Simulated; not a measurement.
# MgH2 (P4_2/mnm): what the BSE settings do

Wanted: the sensitivity of a BSE result for MgH2 (P4_2/mnm) to its inputs.

Method: Bethe-Salpeter equation with static RPA screening on PBE, plane waves, PAW; PAW set soft_1.

### 1. Starting point

The structure is tetragonal, space group P4_2/mnm (No. 136). The conventional cell has a = 4.517 Å, b = 4.517 Å, c = 3.021 Å, α = 90.00°, β = 90.00°, γ = 90.00°. Nearest to Mg lie 6 H at 1.95 Å. H has 3 Mg at 1.95 Å nearest. Farther neighbours are not listed.

Structure file:

```cif
data_structure
_symmetry_space_group_name_H-M 'P 1'
_symmetry_Int_Tables_number 1
_cell_length_a 4.5168
_cell_length_b 4.5168
_cell_length_c 3.0205
_cell_angle_alpha 90.000
_cell_angle_beta 90.000
_cell_angle_gamma 90.000
_cell_volume 61.62
loop_
_atom_site_label
_atom_site_type_symbol
_atom_site_fract_x
_atom_site_fract_y
_atom_site_fract_z
_atom_site_occupancy
Mg1 Mg 0.00000 0.00000 0.00000 1
Mg2 Mg 0.50000 0.50000 0.50000 1
H3 H 0.30600 0.30600 0.00000 1
H4 H 0.19400 0.80600 0.50000 1
H5 H 0.69400 0.69400 0.00000 1
H6 H 0.80600 0.19400 0.50000 1
```

The cell and positions come from the Crystallography Open Database and are kept as given unless a step says otherwise.

The rigid shift of the empty bands comes from a G0W0 run on this crystal that is not shown here. Each variant departs from the base; the input differences are printed against the step before.

### 2. 4×4×6 mesh, bands v4 to c6, scissors 2.057 eV, screening to 150 eV, broadening 0.15 eV

Light makes an electron and a hole together. The Bethe-Salpeter equation adds their screened attraction and their exchange, in a window of bands around the gap. The screening is rebuilt for this mesh, statically, with 100 empty bands and 150 eV, which need not match the G0W0 run that gave the shift.

Input file input.yaml:

```yaml
crystal:
  lattice:
    - [4.5168, 0.0, 0.0]
    - [0.0, 4.5168, 0.0]
    - [0.0, 0.0, 3.0205]
  atoms:
    - { symbol: Mg, position: [0.0, 0.0, 0.0] }
    - { symbol: Mg, position: [0.5, 0.5, 0.5] }
    - { symbol: H, position: [0.306, 0.306, 0.0] }
    - { symbol: H, position: [0.194, 0.806, 0.5] }
    - { symbol: H, position: [0.694, 0.694, 0.0] }
    - { symbol: H, position: [0.806, 0.194, 0.5] }
kpoints:
  mp_grid: { grid: [4, 4, 6] }
hamiltonian:
  xc: pbe
  pseudopotentials: { kind: paw, paw: { folder: soft_1 } }
scf:
  occupations: { method: fixed }
gw:
  n_empty_bands: 100
  ecut_chi: 150
  qp_bands: [v1, c1]
  qp_kpoints: []
  bse:
    transition_bands: [v4, c6]
    qp_source: scissors
    spin: both
    broadening: 0.15
    e_max: 13
    de: 0.1
    n_excitons: 12
    scissors: 2.057
```

The run is started by

```
$ dft run input.yaml --threads 2 --pin off --max-ram 92160MiB --backend cuda --events-out ev --progress --plain --runs-dir out --devices 1 --max-vram 13GiB
```

Numbers of over 12 decimals in the logs are rounded to 6 here.

The log of the run:

```text
GPUs: using 1 of 1 available (devices: 1).
Engine: dft, x86_64-unknown-linux-gnu
Pseudopotentials: kind: paw
Pseudopotential: Mg, paw, valence charge 10, recommended cutoff 420 eV (normal), soft_1/Mg.paw
Pseudopotential: H, paw, valence charge 1, recommended cutoff 420 eV (normal), soft_1/H.paw
Functional definition: PBE
  parameter kappa = 0.804
  parameter beta = 0.066725
  exchange = pbe_x(kappa = kappa, mu = beta*pi^2/3)
  correlation = pbe_c(beta = beta)
device memory: the entry about to start is reckoned to put 0.6 GiB on a device that reports 28.5 GiB free (of which the cap on the GPU budget leaves the run 13.0 GiB)
GPU FFT provider: cuFFT
GPU libraries: cuBLAS 13.8.2, cuFFT 12.4.0, cuSOLVER 12.3.4
Crystal: 6 atoms, lattice volume = 61.623 Å³
Basis set: ecut = 420 eV, 1195 PW (Γ)
Bands: 18, of which v1, the nominal top of the filled ones, is band 12 counted from 1 (11 counted from 0)
Symmetry: 16 space group operations
Space group: P42/mnm (ITA 136), of the structure as read, at distance tolerance 3.9e-5 Å
k-points: 24 of 96
Non-local potential: Mg, projectors of the file, l = 0: 3, l = 1: 2, l = 2: 1
Non-local potential: H, projectors of the file, l = 0: 2, l = 1: 1
PAW form: soft (Blöchl's): semilocal exchange-correlation on the pseudo side does not see the compensation charge
PAW one-centre angular grid: Mg, 110 points (default); XC on 64 Gauss nodes
PAW one-centre angular grid: H, 110 points (default); XC on 64 Gauss nodes
Initial density: superposition of atomic densities (chi_scale 0.1, normalization cell, long waves kept (reshape's long-wave potential 0.00 eV rms))
Initial wavefunctions: pseudopotential atomic-orbital guess
GPU buffer pool allocated for 24576 grid points (all kernels)
GPU transforms: local potential and band sums: pruned to the plane-wave sphere, on 32×32×24
Functional: x = pbe(κ = 0.804, μ = 0.219515), c = pbe(β = 0.066725)
SCF iter   1: F=—  HF=-3913.213755 eV  |F-HF|=—  |Δ(HF+E_count)|=         —  Δρ=7.79e-2  dr2=3.29e0  ethr=3.10e-3  ⟨swp⟩=4.8  Hψ=1907  notcnv=0  defer=72
preconditioner: auto → none  [insulator: Δε(μ)=4.772 eV  Ē_g=10.535 eV  n_scr=10 (ndim 8)  ℏωp=13.4 eV  f_vac=0.000  ε∞_Penn≈2.6]
SCF iter   2: F=—  HF=-3912.267967 eV  |F-HF|=—  |Δ(HF+E_count)|=   9.46e-1  Δρ=2.51e-2  dr2=3.70e-1  ethr=3.10e-3  ⟨swp⟩=2.0  Hψ=785  notcnv=0  defer=77
SCF iter   3: F=—  HF=-3912.180368 eV  |F-HF|=—  |Δ(HF+E_count)|=   8.76e-2  Δρ=2.46e-3  dr2=1.40e-3  ethr=1.54e-3  ⟨swp⟩=2.0  Hψ=534  notcnv=0  defer=90
SCF iter   4: F=—  HF=-3912.182761 eV  |F-HF|=—  |Δ(HF+E_count)|=   2.39e-3  Δρ=3.56e-4  dr2=3.45e-5  ethr=5.85e-6  ⟨swp⟩=2.1  Hψ=532  notcnv=0  defer=96
SCF iter   5: F=—  HF=-3912.182832 eV  |F-HF|=—  |Δ(HF+E_count)|=   7.10e-5  Δρ=1.73e-5  dr2=1.19e-7  ethr=1.44e-7  ⟨swp⟩=2.0  Hψ=533  notcnv=0  defer=96
SCF iter   6: F=-3912.182833 eV  HF=-3912.182833 eV  |F-HF|=2.66e-10  |Δ(HF+E_count)|=   2.76e-7  Δρ=1.51e-6  dr2=7.34e-10  ethr=4.17e-10  ⟨swp⟩=8.3  Hψ=2041  notcnv=0
SCF 1 converged in 6 iterations: F = -3912.182833 eV  dr2 = 7.34e-10
[...]
device memory: the entry about to start is reckoned to put 0.7 GiB on a device that reports 29.4 GiB free (of which the cap on the GPU budget leaves the run 13.0 GiB)
NSCF: frozen V_eff on 24 k-points, pencils in batches of 32, up to order 72
[...]
device memory: the entry about to start is reckoned to put 1.6 GiB on a device that reports 35.9 GiB free (of which the cap on the GPU budget leaves the run 13.0 GiB)
NSCF: frozen V_eff on 24 k-points
G₀W₀ screening: q 1/24
[... further progress lines ...]
BSE kernel: spin channel 1/2
BSE solve: spin channel 1/2
BSE kernel: spin channel 2/2
BSE solve: spin channel 2/2
SCF converged after 6 iterations
Free energy (F): -3912.182833 eV
Harris-Foulkes:  -3912.182833 eV  (|F-HF|=2.66e-10)
Internal energy: -3912.182833 eV  (E = F + TS)
E sigma→0 (E₀):  -3912.182833 eV
Fermi energy:    1.708974 eV
--- Per-component energies (eV) ---
  E_band       = -753.728932
  E_kinetic    = 195.889141
  E_local      = -3637.322530  (includes V_loc(G=0)·N_el)
  E_nonlocal   = 391.591704
  E_hartree    = 1251.173282
  E_xc         = -89.822691
  E_vxc        = -115.917144  (∫ρ·V_xc dr)
  E_paw        = -604.551579  (= ΣΔE_a)
  E_vpaw       = -90.310353  (= ΣTr[D̂ρ^β])
  E_aug_tail   = -0.005115  (compensation charges beyond the density's cutoff)
  E_ewald      = -1419.135044
  E_smearing   = -0.000000  (= −TS)
  E_closure    = -0.000000  (closes the sum)
  Σ components = -3912.182833   (vs F -3912.182833, Δ=0.00e0)
--- Band table (eV; the first three rows and the last of 24) ---
  k-point 0: bands = [... 8 lower, -4.6510, 0.3369, 0.3369, 1.2696, 6.5044, 6.8514, 10.8803, 10.8803, ... 2 higher]
  k-point 1: bands = [... 8 lower, -4.2371, 0.6052, 0.6052, 1.2494, 6.9593, 6.9601, 9.9429, 11.0616, ... 2 higher]
  k-point 2: bands = [... 8 lower, -3.0405, 0.5373, 1.2617, 1.2617, 6.8711, 8.3264, 9.6089, 9.7038, ... 2 higher]
  k-point 23: bands = [... 8 lower, -0.1320, -0.1320, 0.8359, 0.8359, 5.6150, 5.6150, 5.9435, 5.9435, ... 2 higher]
--- G₀W₀: static screening alone, 96 q-points, 100 empty bands' worth ---
  eigenvalues of the whole cell's RPA ε∞ on this k-mesh (on a slab, of 1 + 4πα/V) = 3.6521, 3.6521, 3.6629; static W/v taken at q = 0 is 0.273546
  bands read: the sum over 112 bands ends inside a degenerate multiplet in 1 slot, whose members it reads at an even weight; the widest, k=1: bands 112 to 113 (counted from 1) at 1/2 each
  no quasiparticle row is asked (gw.qp_kpoints: []): no self-energy is formed
--- BSE, the full Hamiltonian: transition bands 9..18 (1-based), QP source scissors Δ = 2.0570 eV, η = 0.1500 eV ---
  direct gap over the transition bands E_g = 6.7275 eV
  independent-particle ε₂ (isotropic): the first peak in photon energy that reaches 0.5 of the largest value on the photon grid stands at 7.9000 eV
  singlet: D = 2304 transitions (at most N_k N_v N_c = 96·4·6), matrices of 5.42 MB by symmetry, their asymmetry as assembled 4.54e-18
    solver: dense (2304 poles)
    ε₂ (isotropic): the first peak in photon energy that reaches 0.5 of the largest value on the photon grid stands at 6.1000 eV
    lowest excitons Ω (binding E_g − Ω): Ω1 = 6.0773 eV (0.6503 eV) Ω2 = 6.0773 eV (0.6503 eV) Ω3 = 6.1068 eV (0.6207 eV)
  triplet (exchange-off; dark — its exciton energies are the physical product): D = 2304 transitions (at most N_k N_v N_c = 96·4·6), matrices of 5.42 MB by symmetry, their asymmetry as assembled 4.54e-18
    solver: dense (2304 poles)
    ε₂ (isotropic): the first peak in photon energy that reaches 0.5 of the largest value on the photon grid stands at 5.9000 eV
    lowest excitons Ω (binding E_g − Ω): Ω1 = 5.8697 eV (0.8578 eV) Ω2 = 5.8697 eV (0.8578 eV) Ω3 = 5.8811 eV (0.8465 eV)
```

It took 15 s on 1 × NVIDIA H100 80GB HBM3 (shared by 6 runs) with 2 threads of AMD EPYC 7R13 (Zen 3), shared host; peak memory 1.2 GiB; 21 s of CPU time.

Reading the cycles: dr2 is the Hartree energy of the density residual (eV), the measure of convergence; HF is the Harris–Foulkes estimate of the energy, which meets the free energy F at convergence.

Numbers from this step:

- RPA ε∞ on this mesh (eigenvalues): 3.652, 3.652, 3.663
- lowest singlet exciton: 6.077 eV
- binding of the lowest state below the direct gap: 0.6503 eV
- first strong exciton (over a fiftieth of the strongest listed): 6.077 eV
- direct gap of the transition levels: 6.728 eV
- transitions in the window: 2304
- lowest triplet exciton: 5.870 eV
- triplet binding: 0.8578 eV

The binding is 1.1 times the screened Coulomb term of one mesh cell (0.62 eV), so it is not shown settled.

The lowest singlet stands at 6.077 eV, 0.650 eV under the least direct gap on its mesh.

The ε₂ has structure finer than the step of the table below, so its rows give means over 0.5 eV, whole bins alone (the curve runs from 0 to 13 eV). Peaks (eV: height): BSE xx=yy 6.10: 15.7, 6.70: 21.1; BSE zz 6.40: 33.5; no interaction, no local fields xx=yy 8.10: 15.8, 9.80: 6.39; no interaction, no local fields zz 7.80: 13.7, 8.40: 10.8, 9.80: 7.71.

Lorentzian half-width 0.15 eV; transition window only. Limits: finite bands, cutoff and mesh; exciton not shown settled in the k mesh. Table of ε₂ by photon energy; means over each step:

```tsv
photon energy (eV)	BSE xx=yy	BSE zz	no interaction, no local fields xx=yy	no interaction, no local fields zz
0.5	0.00900	0.00914	0.00452	0.00459
1.0	0.0186	0.0189	0.00924	0.00939
1.5	0.0297	0.0301	0.0144	0.0146
2.0	0.0431	0.0437	0.0203	0.0206
2.5	0.0607	0.0614	0.0273	0.0276
3.0	0.0851	0.0859	0.0359	0.0364
3.5	0.122	0.122	0.0472	0.0476
4.0	0.182	0.181	0.0625	0.0629
4.5	0.296	0.289	0.0848	0.0848
5.0	0.566	0.526	0.120	0.119
5.5	1.66	1.26	0.183	0.177
6.0	10.1	7.20	0.335	0.297
6.5	15.3	22.8	1.26	0.704
7.0	13.8	9.80	2.62	2.92
7.5	3.61	4.16	5.81	8.09
8.0	2.37	3.21	13.5	9.74
8.5	2.44	2.20	7.86	9.05
9.0	2.00	2.51	5.27	5.78
9.5	1.18	1.07	4.79	6.22
10.0	0.890	0.873	4.56	5.36
10.5	0.945	0.673	2.46	2.88
11.0	0.687	0.672	2.28	2.01
11.5	0.624	0.556	1.89	1.59
12.0	0.493	0.361	1.94	1.74
12.5	0.248	0.394	1.57	1.10
```

### 3. Changed: levels from G0W0

Each level now takes its own G0W0 correction in place of one rigid shift; window or cutoffs may differ too, as the input shows.

input.yaml, the sections that differ from step 2:

```yaml
gw:
  n_empty_bands: 183
  ecut_chi: 150
  qp_bands: [v1, c1]
  screening: { model: contour_deformation }
  bse:
    transition_bands: [v4, c4]
    qp_source: gw
    spin: both
    broadening: 0.15
    e_max: 11
    de: 0.1
    n_excitons: 12
# crystal, kpoints, hamiltonian, scf: as in step 2
```

The log of the run:

```text
GPUs: using 1 of 1 available (devices: 1).
[...]
GPU FFT provider: cuFFT
GPU libraries: cuBLAS 13.8.2, cuFFT 12.4.0, cuSOLVER 12.3.4
Crystal: 6 atoms, lattice volume = 61.623 Å³
Basis set: ecut = 420 eV, 1195 PW (Γ)
Bands: 18, of which v1, the nominal top of the filled ones, is band 12 counted from 1 (11 counted from 0)
Symmetry: 16 space group operations
[...]
k-points: 24 of 96
[...]
GPU buffer pool allocated for 24576 grid points (all kernels)
[...]
SCF iter   1: F=—  HF=-3913.213755 eV  |F-HF|=—  |Δ(HF+E_count)|=         —  Δρ=7.79e-2  dr2=3.29e0  ethr=3.10e-3  ⟨swp⟩=4.8  Hψ=1907  notcnv=0  defer=72
[...]
SCF iter   6: F=-3912.182833 eV  HF=-3912.182833 eV  |F-HF|=2.66e-10  |Δ(HF+E_count)|=   2.76e-7  Δρ=1.51e-6  dr2=7.34e-10  ethr=4.17e-10  ⟨swp⟩=8.3  Hψ=2041  notcnv=0
SCF 1 converged in 6 iterations: F = -3912.182833 eV  dr2 = 7.34e-10
[...]
0    11      0.3369   -15.4110     2.6753   -11.2530  0.7518    -1.1881    -1.1458  root
     0    12      1.2696   -15.0588     2.1296   -11.6031  0.7642    -0.0837    -0.0564  root
     0    13      6.5044    -2.9003    -3.5437    -6.8210  0.8189     6.8829     6.8813  root
     0    14      6.8514    -5.9759    -3.6491   -10.2563  0.8019     7.4870     7.4826  root
     0    15     10.8803    -4.2405    -4.4638    -9.3593  0.7710    11.5437    11.5353  root
     0    16     10.8803    -4.2405    -4.4638    -9.3593  0.7710    11.5437    11.5353  root
[...]
23    13      5.6150    -5.2766    -3.6150    -9.5221  0.8116     6.2496     6.2455  root
    23    14      5.6150    -5.2766    -3.6150    -9.5221  0.8116     6.2496     6.2455  root
    23    15      5.9435    -3.8155    -3.5389    -7.8229  0.8145     6.4143     6.4120  root
    23    16      5.9435    -3.8155    -3.5389    -7.8229  0.8145     6.4143     6.4120  root
[...]
direct gap over the transition bands E_g = 6.7235 eV
[...]
solver: dense (1552 poles)
[...]
solver: dense (1552 poles)
[...]
[key lines of the parts left out:]
SCF converged after 6 iterations
Free energy (F): -3912.182833 eV
Fermi energy:    1.708974 eV
```

It took 23 s on 1 × NVIDIA H100 80GB HBM3 (shared by 6 runs) with 2 threads; peak memory 1.3 GiB.

Numbers from this step:

```
RPA ε∞ on this mesh (eigenvalues)                              : 3.655, 3.655, 3.666
lowest singlet exciton                                         : 6.043 eV
binding of the lowest state below the direct gap               : 0.6807 eV
first strong exciton (over a fiftieth of the strongest listed) : 6.079 eV
direct gap of the transition levels                            : 6.723 eV
transitions in the window                                      : 1552
lowest triplet exciton                                         : 5.890 eV
triplet binding                                                : 0.8336 eV
```

The binding is 1.1 times the screened Coulomb term of one mesh cell (0.62 eV), so it is not shown settled.

The lowest singlet stands at 6.043 eV, 0.681 eV under the least direct gap on its mesh; the first exciton run gave 6.077 eV and 0.650 eV.

### 4. Changed: screening cutoff 40 eV

input.yaml, the sections that differ from step 3:

```yaml
gw:
  n_empty_bands: 100
  ecut_chi: 40
  qp_bands: [v1, c1]
  qp_kpoints: []
  bse:
    transition_bands: [v4, c6]
    qp_source: scissors
    spin: singlet
    broadening: 0.15
    e_max: 13
    de: 0.1
    n_excitons: 12
    scissors: 2.057
# crystal, kpoints, hamiltonian, scf: as in step 3
```

The log of the run:

```text
GPUs: using 1 of 1 available (devices: 1).
[...]
GPU FFT provider: cuFFT
GPU libraries: cuBLAS 13.8.2, cuFFT 12.4.0, cuSOLVER 12.3.4
Crystal: 6 atoms, lattice volume = 61.623 Å³
Basis set: ecut = 420 eV, 1195 PW (Γ)
Bands: 18, of which v1, the nominal top of the filled ones, is band 12 counted from 1 (11 counted from 0)
Symmetry: 16 space group operations
[...]
k-points: 24 of 96
[...]
k-point 23: bands = [... 8 lower, -0.1320, -0.1320, 0.8359, 0.8359, 5.6150, 5.6150, 5.9435, 5.9435, ... 2 higher]
--- G₀W₀: static screening alone, 96 q-points, 100 empty bands' worth ---
[...]
no quasiparticle row is asked (gw.qp_kpoints: []): no self-energy is formed
[...]
direct gap over the transition bands E_g = 6.7275 eV
[...]
solver: dense (2304 poles)
[...]
[key lines of the parts left out:]
SCF converged after 6 iterations
Free energy (F): -3912.182833 eV
Fermi energy:    1.708974 eV
```

Run time: 10 s. Hardware: 1 × NVIDIA H100 80GB HBM3 (shared by 6 runs) with 2 threads; peak memory 1.1 GiB; 13 s of CPU time.

Numbers from this step:

```
RPA ε∞ on this mesh (eigenvalues)                              : 3.673, 3.673, 3.680
lowest singlet exciton                                         : 6.079 eV
binding of the lowest state below the direct gap               : 0.6484 eV
first strong exciton (over a fiftieth of the strongest listed) : 6.079 eV
direct gap of the transition levels                            : 6.728 eV
transitions in the window                                      : 2304
```

The binding is 1.1 times the screened Coulomb term of one mesh cell (0.61 eV), so it is not shown settled.

The lowest singlet stands at 6.079 eV, 0.648 eV under the least direct gap on its mesh; the first exciton run gave 6.077 eV and 0.650 eV.

### 5. Changed: no scissors

Changes to input.yaml since step 4:

```diff
@@ -21,3 +21,3 @@
   n_empty_bands: 100
-  ecut_chi: 40
+  ecut_chi: 150
   qp_bands: [v1, c1]
@@ -29,5 +29,5 @@
     broadening: 0.15
-    e_max: 13
+    e_max: 11
     de: 0.1
     n_excitons: 12
-    scissors: 2.057
+    scissors: 0.0
```

The log of the run:

```text
GPUs: using 1 of 1 available (devices: 1).
[...]
GPU FFT provider: cuFFT
GPU libraries: cuBLAS 13.8.2, cuFFT 12.4.0, cuSOLVER 12.3.4
Crystal: 6 atoms, lattice volume = 61.623 Å³
Basis set: ecut = 420 eV, 1195 PW (Γ)
Bands: 18, of which v1, the nominal top of the filled ones, is band 12 counted from 1 (11 counted from 0)
Symmetry: 16 space group operations
[...]
k-points: 24 of 96
[...]
k-point 23: bands = [... 8 lower, -0.1320, -0.1320, 0.8359, 0.8359, 5.6150, 5.6150, 5.9435, 5.9435, ... 2 higher]
--- G₀W₀: static screening alone, 96 q-points, 100 empty bands' worth ---
[...]
no quasiparticle row is asked (gw.qp_kpoints: []): no self-energy is formed
[...]
direct gap over the transition bands E_g = 4.6705 eV
[...]
solver: dense (2304 poles)
[...]
[key lines of the parts left out:]
SCF converged after 6 iterations
Free energy (F): -3912.182833 eV
Fermi energy:    1.708974 eV
```

Elapsed: 11 s, on 1 × NVIDIA H100 80GB HBM3 (shared by 6 runs) with 2 threads; peak memory 1.2 GiB; 12 s of CPU time.

This step gave:

* RPA ε∞ on this mesh (eigenvalues): 3.652, 3.652, 3.663
* lowest singlet exciton: 4.019 eV
* binding of the lowest state below the direct gap: 0.6514 eV
* first strong exciton (over a fiftieth of the strongest listed): 4.019 eV
* direct gap of the transition levels: 4.671 eV
* transitions in the window: 2304

The binding is 1.1 times the screened Coulomb term of one mesh cell (0.62 eV), so it is not shown settled.

The lowest singlet stands at 4.019 eV, 0.651 eV under the least direct gap on its mesh; the first exciton run gave 6.077 eV and 0.650 eV.

(Part 1 of 2 ends here.)

[Paths, hosts, dates, memory and timing lines, banners, echoed tables and standing remarks are left out of the program output.]

[Logs are printed without paths, hosts, clocks, repeated set-up lines and the standing remarks that a program may print on its own settings, such as how far it seeks lower states.]

[Runs of the session that timed out or met a known fault of the program may be left out.]

[Cells called generated may have been cut or substituted from an entry of the Crystallography Open Database or the Materials Project.]

[Hosts, paths, dates, database ids (printed as entryN), source tags and the programs' standing remarks are cut or masked in the printed files.]
